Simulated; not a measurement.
Input file for the program: R-CCSD(T)/aug-cc-pV(T+d)Z on CHN (SMILES C#N). Files ending in .json are basis or fitting sets from the Basis Set Exchange.

Input for the program:
```yaml
crystal:
  periodic: [false, false, false]
  atoms:
    - {symbol: C, position_ang: [-0.35210429, -0.19088512, 3.63266881]}
    - {symbol: N, position_ang: [0.77223567, 0.00902318, 3.73430739]}
    - {symbol: H, position_ang: [-1.39688294, -0.37783146, 3.52766710]}
basis:
  gaussian:
    orbitals: aug-cc-pV_T+d_Z.json
magnetization: {spin_polarized: false}
correlation: {method: ccsd_t, electrons: outside_noble_gas}
scf: {lower_state_search: off}
```

Problem. What total energy does the run end on?

Solution. -93.2808 hartree (reference determinant -92.9100, T1 diagnostic 0.014).
